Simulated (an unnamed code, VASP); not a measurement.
**Cross-check of CoSBr between VASP and the unnamed code**

Aim: how closely do two programs agree when they are given the same cell, functional and k mesh? The cell is invented: As first built, before any earlier steps moved the atoms: it takes the CoSI structure with some of its atoms replaced by other elements, volume scaled by an estimate. It may not be a known or stable phase. The cell comes out of the VASP series on this material, whose earlier steps may have relaxed, scaled or displaced it; both programs get it as it stands.

Calculated with the unnamed code; plane waves, with VASP 6.6.1 beside it; band structure at r2SCAN.

In doubt: on Fe and Co compounds r2SCAN can change the orbital order between nearby geometries, unless the shell is half filled, which bears on forces and vibrations.

### 1. Set-up

It takes space group P1 (No. 1, triclinic). Conventional cell: a = 3.381 Å, b = 3.381 Å, c = 6.542 Å, α = 75.22°, β = 75.46°, γ = 60.01°. Nearest to Br lie 3 Co at 2.50 Å. Nearest to Co lie 3 S at 2.25 Å and 3 Br at 2.50 Å. Nearest to S lie 3 Co at 2.25 Å. As first built, before any earlier steps moved the atoms: sites of the CoSI structure (space group 8) filled with other elements, volume scaled by an estimate. Farther neighbours and most contacts between anions are not listed.

### 2. The unnamed code: band structure, r2SCAN

The unnamed code runs on its default PAW (the set named soft_2) files.

The same path points are solved in both programs, so levels can be compared one by one.

Contents of input.yaml:

```yaml
crystal:
  lattice:
    - [2.9251588996, -1.6909333524, -0.1282729409]
    - [2.9253323408, 1.6906083442, -0.1220414468]
    - [-1.6430246001, 0.0151012464, 6.3325752938]
  atoms:
    - { symbol: Br, position: [0.7461857731, 0.7411226816, 0.2263676405] }
    - { symbol: Co, position: [0.9959714826, 0.995247059, 0.9769557562], spin: 2.0 }
    - { symbol: S, position: [0.2691667443, 0.2711932593, 0.7971526033] }
hamiltonian:
  xc: r2scan
  pseudopotentials: { kind: paw }
magnetization:
  spin_polarized: true
kpoints:
  mp_grid: { grid: [7, 7, 3] }
  band_path:
    path:
      - [0.0, 0.0, -0.5]
      - [0.0, 0.0, -0.4]
      - [0.0, 0.0, -0.26667]
      - [0.0, 0.0, -0.13333]
      - [0.0, 0.0, 0.0]
      - [0.0, 0.1, 0.0]
      - [0.0, 0.2, 0.0]
      - [0.0, 0.33333, 0.0]
      - [0.0, 0.46667, 0.0]
      - [0.0, 0.43333, -0.43333]
      - [0.0, 0.3, -0.3]
      - [0.0, 0.16667, -0.16667]
      - [0.0, 0.06667, -0.06667]
      - [0.03333, 0.0, 0.0]
      - [0.16667, 0.0, 0.0]
      - [0.3, 0.0, 0.0]
      - [0.43333, 0.0, 0.0]
      - [0.46667, 0.0, -0.46667]
      - [0.36667, 0.0, -0.36667]
      - [0.23333, 0.0, -0.23333]
      - [0.1, 0.0, -0.1]
      - [0.0, 0.0, 0.0]
      - [0.13333, 0.13333, 0.0]
      - [0.26667, 0.26667, 0.0]
      - [0.36667, 0.36667, 0.0]
      - [0.5, 0.5, 0.0]
      - [0.4, 0.4, -0.4]
      - [0.26667, 0.26667, -0.26667]
      - [0.13333, 0.13333, -0.13333]
      - [0.0, 0.0, 0.0]
    npoints: 1
scf:
  occupations: { method: fermi_dirac, width: 0.05 }
  n_extra_bands: 10
output:
  forces: true
  stress: true
  eigenvalues: true
```

On the command line:

```
$ dft run input.yaml --threads 2 --pin off --max-ram 4608MiB --backend cpu --events-out ev --progress --plain --runs-dir out
```

Numbers of over 12 decimals in the logs are rounded to 6 here.

Output:

```text
scf.n_extra_bands = 10 over 15 filled bands (N_el = 30.0): the run solves 25 bands
Engine: dft, x86_64-unknown-linux-gnu
Pseudopotentials: kind: paw
Pseudopotential: Br, paw, valence charge 7, recommended cutoff 500 eV (meta_gga), Br.paw
Pseudopotential: Co, paw, valence charge 17, recommended cutoff 500 eV (meta_gga), Co.paw
Pseudopotential: S, paw, valence charge 6, recommended cutoff 500 eV (meta_gga), S.paw
Functional definition: r2SCAN
  parameter k0 = 0.174
  parameter k1 = 0.065
  parameter a1 = 4.9479
  exchange = r2scan_x(k0 = k0, k1 = k1, a1 = a1)
  correlation = r2scan_c
Crystal: 3 atoms, lattice volume = 61.945 Å³
Basis set: ecut = 500 eV, 1559 PW (Γ), exchange–correlation on 100×100×192 points (64 copies of the dense FFT grid, shifted against one another)
Bands: 25, of which v1, the nominal top of the filled ones, is band 15 counted from 1 (14 counted from 0)
Symmetry: 1 space group operations
Space group: P1 (ITA 1), of the structure as read, at distance tolerance 4.0e-5 Å
Magnetic group: BNS 1.1 (UNI 1), of the structure as read, at distance tolerance 4.0e-5 Å
k-points: 74 of 147 (time reversal used)
Non-local potential: Br, projectors of the file, l = 0: 2, l = 1: 2, l = 2: 2
Non-local potential: Co, projectors of the file, l = 0: 3, l = 1: 2, l = 2: 3, l = 3: 1
Non-local potential: S, projectors of the file, l = 0: 2, l = 1: 2, l = 2: 2
PAW form: soft (Blöchl's): semilocal exchange-correlation on the pseudo side does not see the compensation charge
PAW frozen core: Br, regenerated for the run's functional (the file was generated under x = pbe(κ = 0.804, μ = 0.219515), c = pbe(β = 0.066725))
PAW frozen core: Co, regenerated for the run's functional (the file was generated under x = pbe(κ = 0.804, μ = 0.219515), c = pbe(β = 0.066725))
PAW frozen core: S, regenerated for the run's functional (the file was generated under x = pbe(κ = 0.804, μ = 0.219515), c = pbe(β = 0.066725))
PAW one-centre angular grid: Br, 302 points (default); XC on 160 Gauss nodes
PAW one-centre angular grid: Co, 590 points (default); XC on 160 Gauss nodes
PAW one-centre angular grid: S, 302 points (default); XC on 160 Gauss nodes
Initial density: superposition of atomic densities (chi_scale 0.1, normalization cell, long waves kept (reshape's long-wave potential 0.24 eV rms))
Starting moments: Σ|m| = 2 μB on 1 of 3 sites
Initial wavefunctions: pseudopotential atomic-orbital guess
Functional: x = r2scan, c = r2scan; τ floored in thin density (d = 2e-4 eV/Å³)
SCF iter   1: F=—  HF=-8830.807639 eV  |F-HF|=—  |Δ(HF+E_count)|=         —  Δρ=8.40e-2 (↑5.98e-2 ↓8.40e-2)  dr2=2.39e1  dr2_τ=6.19e-2  dr2_m=1.61e-1  M=1.424 μB ∫|m|=1.754 μB  β_m=1.00  ethr=3.10e-3  ⟨swp⟩=6.2  Hψ=19513  notcnv=0  defer=27
Mixer restart at iter 1: flushing history
preconditioner: auto → Kerker (q_TF=auto, 2.418 Å⁻¹)  [metal: Δε(μ)=0.003 eV  Ē_g=13.299 eV  σ=0.050 eV  W_gap=0.02  n_scr=16 (ndim 8)  ℏωp=22.1 eV  f_vac=0.086  D(μ)=5.67/eV (n_scr^D=68)]
spin=Collinear: Kerker preconditioning applied to the charge; magnetization (m = ρ↑ − ρ↓) channel mixes plain (no charge-response kernel on spin).
SCF iter   2: F=—  HF=-8831.369031 eV  |F-HF|=—  |Δ(HF+E_count)|=   5.61e-1  Δρ=3.25e-2 (↑2.62e-2 ↓3.25e-2)  dr2=7.45e0  dr2_τ=2.17e-2  dr2_m=3.29e-2  M=1.219 μB ∫|m|=1.702 μB  β_m=1.00  ethr=3.10e-3  ⟨swp⟩=3.0  Hψ=9031  notcnv=0  defer=394  κ⁻¹=1.0e0(r=1)
SCF iter   3: F=—  HF=-8831.153503 eV  |F-HF|=—  |Δ(HF+E_count)|=   2.16e-1  Δρ=2.13e-2 (↑1.95e-2 ↓2.13e-2)  dr2=2.19e0  dr2_τ=1.31e-2  dr2_m=7.24e-2  M=0.877 μB ∫|m|=1.506 μB  β_m=1.00  ethr=3.10e-3  ⟨swp⟩=2.9  Hψ=6245  notcnv=0  defer=380  κ⁻¹=7.8e-2(r=2)
SCF iter   4: F=—  HF=-8831.082965 eV  |F-HF|=—  |Δ(HF+E_count)|=   7.05e-2  Δρ=1.58e-2 (↑1.58e-2 ↓1.18e-2)  dr2=6.71e-1  dr2_τ=5.01e-3  dr2_m=2.47e-2  M=0.554 μB ∫|m|=1.329 μB  β_m=1.00  ethr=3.10e-3  ⟨swp⟩=2.7  Hψ=5785  notcnv=0  defer=405  κ⁻¹=1.1e-2(r=3)
SCF iter   5: F=—  HF=-8831.174416 eV  |F-HF|=—  |Δ(HF+E_count)|=   9.15e-2  Δρ=1.63e-2 (↑1.63e-2 ↓9.17e-3)  dr2=2.32e-1  dr2_τ=1.95e-3  dr2_m=3.74e-2  M=0.080 μB ∫|m|=1.071 μB  β_m=0.30  ethr=2.24e-3  ⟨swp⟩=2.8  Hψ=6167  notcnv=0  defer=432  κ⁻¹=5.1e-3(r=4)
SCF iter   6: F=—  HF=-8831.380432 eV  |F-HF|=—  |Δ(HF+E_count)|=         —  Δρ=1.95e-2 (↑1.95e-2 ↓9.27e-3)  dr2=1.75e-1  dr2_τ=2.43e-3  dr2_m=8.86e-2  M=0.000 μB ∫|m|=0.748 μB  β_m=0.30  ethr=7.73e-4  ⟨swp⟩=2.7  Hψ=5843  notcnv=0  defer=404
Mixer restart at iter 6: flushing history
SCF iter   7: F=—  HF=-8831.428568 eV  |F-HF|=—  |Δ(HF+E_count)|=   4.81e-2  Δρ=1.60e-2 (↑1.60e-2 ↓8.80e-3)  dr2=1.06e-1  dr2_τ=2.73e-3  dr2_m=7.15e-2  M=0.000 μB ∫|m|=0.676 μB  β_m=0.30  ethr=5.82e-4  ⟨swp⟩=2.0  Hψ=4447  notcnv=0  defer=404  κ⁻¹=1.0e0(r=1)
SCF iter   8: F=—  HF=-8831.482028 eV  |F-HF|=—  |Δ(HF+E_count)|=   5.35e-2  Δρ=8.12e-3 (↑6.15e-3 ↓8.12e-3)  dr2=1.87e-2  dr2_τ=1.13e-3  dr2_m=2.63e-2  M=0.000 μB ∫|m|=0.421 μB  β_m=0.30  ethr=3.53e-4  ⟨swp⟩=3.3  Hψ=8002  notcnv=0  defer=392  κ⁻¹=8.8e-3(r=2)
[...]
SCF iter  18: F=—  HF=-8831.503502 eV  |F-HF|=—  |Δ(HF+E_count)|=   5.94e-6  Δρ=5.73e-5 (↑5.73e-5 ↓2.57e-5)  dr2=2.24e-6  dr2_τ=3.72e-8  dr2_m=3.69e-7  M=0.000 μB ∫|m|=0.004 μB  β_m=0.30  ethr=2.61e-8  ⟨swp⟩=2.0  Hψ=5352  notcnv=0  defer=405  κ⁻¹=7.2e-6(r=8)
SCF iter  19: F=—  HF=-8831.503503 eV  |F-HF|=—  |Δ(HF+E_count)|=   9.62e-7  Δρ=4.75e-5 (↑4.75e-5 ↓1.89e-5)  dr2=1.33e-6  dr2_τ=2.01e-8  dr2_m=3.52e-7  M=0.000 μB ∫|m|=0.003 μB  β_m=0.30  ethr=7.46e-9  ⟨swp⟩=1.0  Hψ=3700  notcnv=0  defer=405  κ⁻¹=4.9e-5(r=8)
SCF iter  20: F=—  HF=-8831.503504 eV  |F-HF|=—  |Δ(HF+E_count)|=   1.08e-6  Δρ=1.77e-5 (↑1.77e-5 ↓1.50e-5)  dr2=2.62e-7  dr2_τ=6.01e-9  dr2_m=1.15e-7  M=0.000 μB ∫|m|=0.001 μB  β_m=0.30  ethr=4.42e-9  ⟨swp⟩=2.2  Hψ=5575  notcnv=0  defer=405  κ⁻¹=1.5e-5(r=8)
SCF iter  21: F=—  HF=-8831.503504 eV  |F-HF|=—  |Δ(HF+E_count)|=   3.35e-8  Δρ=1.92e-5 (↑1.92e-5 ↓9.67e-6)  dr2=2.31e-7  dr2_τ=1.04e-8  dr2_m=3.74e-8  M=0.000 μB ∫|m|=0.001 μB  β_m=0.30  ethr=8.73e-10  ⟨swp⟩=2.0  Hψ=5920  notcnv=0  defer=405  κ⁻¹=1.8e-5(r=8)
SCF iter  22: F=—  HF=-8831.503504 eV  |F-HF|=—  |Δ(HF+E_count)|=   2.92e-7  Δρ=7.07e-6 (↑7.07e-6 ↓6.97e-6)  dr2=5.89e-8  dr2_τ=2.52e-9  dr2_m=1.10e-8  M=0.000 μB ∫|m|=0.001 μB  β_m=0.30  ethr=7.72e-10  ⟨swp⟩=2.5  Hψ=5333  notcnv=0  defer=405  κ⁻¹=2.6e-4(r=8)
SCF iter  23: F=—  HF=-8831.503504 eV  |F-HF|=—  |Δ(HF+E_count)|=   7.24e-8  Δρ=6.90e-6 (↑6.90e-6 ↓3.46e-6)  dr2=2.37e-8  dr2_τ=8.97e-10  dr2_m=7.30e-9  M=0.000 μB ∫|m|=0.000 μB  β_m=0.30  ethr=1.96e-10  ⟨swp⟩=2.3  Hψ=5303  notcnv=0  defer=405  κ⁻¹=2.5e-4(r=8)
SCF iter  24: F=—  HF=-8831.503504 eV  |F-HF|=—  |Δ(HF+E_count)|=   2.26e-8  Δρ=3.41e-6 (↑2.62e-6 ↓3.41e-6)  dr2=5.34e-9  dr2_τ=2.84e-10  dr2_m=4.29e-9  M=0.000 μB ∫|m|=0.000 μB  β_m=0.30  ethr=7.91e-11  ⟨swp⟩=2.0  Hψ=5889  notcnv=0  defer=405  κ⁻¹=1.2e-4(r=8)
SCF iter  25: F=—  HF=-8831.503504 eV  |F-HF|=—  |Δ(HF+E_count)|=  8.31e-10  Δρ=2.40e-6 (↑1.51e-6 ↓2.40e-6)  dr2=2.19e-9  dr2_τ=1.06e-10  dr2_m=1.49e-9  M=0.000 μB ∫|m|=0.000 μB  β_m=0.30  ethr=1.78e-11  ⟨swp⟩=2.0  Hψ=5846  notcnv=0  defer=405  κ⁻¹=1.7e-5(r=8)
SCF iter  26: F=—  HF=-8831.503504 eV  |F-HF|=—  |Δ(HF+E_count)|=   1.50e-9  Δρ=9.22e-7 (↑9.22e-7 ↓8.69e-7)  dr2=8.08e-10  dr2_τ=1.77e-11  dr2_m=2.04e-10  M=0.000 μB ∫|m|=0.000 μB  β_m=0.30  ethr=7.30e-12  ⟨swp⟩=2.0  Hψ=5923  notcnv=0  defer=405  κ⁻¹=1.9e-4(r=8)
SCF iter  27: F=-8831.503504 eV  HF=-8831.503504 eV  |F-HF|=1.52e-9  |Δ(HF+E_count)|=   1.16e-9  Δρ=7.86e-7 (↑7.86e-7 ↓7.74e-7)  dr2=1.98e-9  dr2_τ=1.12e-11  dr2_m=1.41e-11  M=0.000 μB ∫|m|=0.000 μB  ethr=2.69e-12  ⟨swp⟩=9.0  Hψ=17307  notcnv=0
SCF 1 converged in 27 iterations: F = -8831.503504 eV  dr2 = 1.98e-9
  greatest PAW one-centre occupation: 1.002 electrons in one spin orbital (limit 2), on the Co atom at site 1 (counted from 0), in its partial waves of l = 1
WARN: the starting moments were not kept: the SCF closed with an absolute magnetisation of 3.9e-5 μB, where they sum to 2 μB in size (1 site). That is at most 0.1 of that sum. Measured as dr2_m measures the in/out step, that magnetisation stands 7.3e-10 eV from none, at or under the dr2_threshold of 1.0e-7 eV: it is no larger than a step whose dr2_m would equal this threshold. The system may hold no moment; this SCF  [...]
this state was not tested for a lower state beside it, because the mixer in use, unlike msr1, does not test its closes by its own steps (another_mixer; see scf.mixing.algorithm and scf.lower_state_search)
NSCF: frozen V_eff on 30 k-points
SCF converged after 27 iterations
Magnetization: 0.0000 μB (15.0000 up, 15.0000 down)
Absolute magnetization: 0.0001 μB (∫|ρ↑−ρ↓|, with the PAW one-centre terms)
Spin contamination: 0.0000 ħ² per cell (⟨S²⟩ above its minimum at these occupations)
Per-site moments (μB) at R_I (Å): [(-2.1476788037565606e-7, 1.030654), (2.77088409651648e-6, 0.929224), (-2.076575277360563e-6, 0.929224)]
Free energy (F): -8831.503504 eV
Harris-Foulkes:  -8831.503504 eV  (|F-HF|=1.52e-9)
Internal energy: -8831.503496 eV  (E = F + TS)
E sigma→0 (E₀):  -8831.503500 eV
Entropy (-TS):   -0.000009 eV (-0.003 meV/atom)
Fermi energy:    6.885574 eV
--- Per-component energies (eV) ---
  E_band       = -469.822216
  E_kinetic    = 692.510990
  E_local      = -5691.933210  (includes V_loc(G=0)·N_el)
  E_nonlocal   = 557.922207
  E_hartree    = 2453.570103
  E_xc         = -498.407692
  E_vxc        = -435.985909  (∫ρ·V_xc dr)
  E_paw        = -4404.377146  (= ΣΔE_a)
  E_vpaw       = -523.869733  (= ΣTr[D̂ρ^β])
  E_aug_tail   = 0.000038  (compensation charges beyond the density's cutoff)
  E_vtau       = 24.390683  (kinetic-family band-sum trace: ∫τ·v_τ [+ j·A + Jᵃ·Aᵃ] dr)
  E_ewald      = -1940.225619
  E_core_change = -0.563167  (= ΣΔE_core)
  E_smearing   = -0.000009  (= −TS)
  E_closure    = 0.000000  (closes the sum)
  Σ components = -8831.503504   (vs F -8831.503504, Δ=0.00e0)
--- Forces (eV/Å), atoms counted from 1 ---
  atom   1  Br    -0.01553043     0.00395463    -0.39986745
  atom   2  Co     0.00799921    -0.00369368     0.26324787
  atom   3  S      0.00753212    -0.00025676     0.13658118
  max |Σ_I F_I| component: 3.84e-5 eV/Å
--- Stress (GPa, compression-positive) ---
       -2.766987       0.011627       0.003388
        0.011627      -2.779356      -0.001989
        0.003379      -0.001989      -2.287511
  P = ⅓ Tr σ = -2.6113 GPa (-26.113 kbar)
--- Band table (eV; the first three rows and the last of 148) ---
  k-point 0 ↑: bands = [... 11 lower, 4.9834, 5.7486, 5.7520, 6.3660, 8.7745, 8.7783, 12.5004, 13.4680, ... 6 higher]
  k-point 1 ↑: bands = [... 11 lower, 4.9857, 5.7209, 5.7222, 6.1115, 8.7955, 8.7972, 13.2922, 14.0059, ... 6 higher]
  k-point 2 ↑: bands = [... 11 lower, 4.6959, 5.5031, 5.8520, 6.3942, 8.0790, 8.5776, 13.3736, 14.2472, ... 6 higher]
  k-point 73 ↓: bands = [... 11 lower, 4.0237, 5.2942, 5.4579, 5.8012, 7.7879, 8.0341, 12.2272, 14.1123, ... 6 higher]
```

Run time: 68 s. Hardware: 2 threads of Intel Xeon Platinum 8259CL at 2.50GHz (Skylake/Cascade Lake), shared host; peak memory 0.75 GiB.

In the SCF lines HF is the Harris–Foulkes energy and dr2 the Hartree energy of the density residual, in eV; the loop may stop once dr2 is under the threshold and the program's other checks hold. Hψ counts applications of the Hamiltonian.

[end of part 1 of 2]

[Lines on the potential files, build, host, timing and source positions are cut from VASP's logs without a mark.]

[Logs are printed without paths, hosts, clocks, repeated set-up lines and the standing remarks that a program may print on its own settings, such as how far it seeks lower states.]

[Hosts, paths, dates, database ids (printed as entryN), source tags and the programs' standing remarks are cut or masked in the printed files.]
